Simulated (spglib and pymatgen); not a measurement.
Simulated powder pattern, Co Kα, λ = 1.79026 Å (kinematic, ideal powder, no thermal factors, no anomalous dispersion; the 14 strongest lines at most, above 1 %, up to 2θ = 90°):

```tsv
2θ (°)	I/Imax (%)
11.23	100
33.72	34
34.12	10
36.88	40
38.67	55
43.13	19
45.74	38
46.06	11
59.88	24
61.14	10
61.66	19
70.76	9.7
73.59	8.7
78.72	15
```

To which candidate does the pattern belong?
A. Lu2CCl2, R-3m, hexagonal axes (No. 166), a = b = 3.5868 Å, c = 27.4578 Å, α = β = 90.00°, γ = 120.00°
B. Ca3C3Cl2, Cmcm (No. 63), a = 3.8405 Å, b = 13.4200 Å, c = 11.5230 Å, α = β = γ = 90.00°
C. Lu3GaC, Pm-3m (No. 221), a = b = c = 4.6857 Å, α = β = γ = 90.00°
D. Lu3TlC, Pm-3m (No. 221), a = b = c = 4.7461 Å, α = β = γ = 90.00°

A, Lu2CCl2, R-3m, hexagonal axes (No. 166), a = b = 3.5868 Å, c = 27.4578 Å, α = β = 90.00°, γ = 120.00°

Other candidates: Lu3GaC, DFT-relaxed, Materials Project mp-1206912; Lu3TlC, DFT-relaxed, Materials Project mp-10607; Ca3C3Cl2, DFT-relaxed, Materials Project mp-28160.

The structure is the DFT-relaxed one (GGA, GGA+U or r2SCAN) of Materials Project entry mp-573376. Worked out with spglib and pymatgen to 0.01 Å.
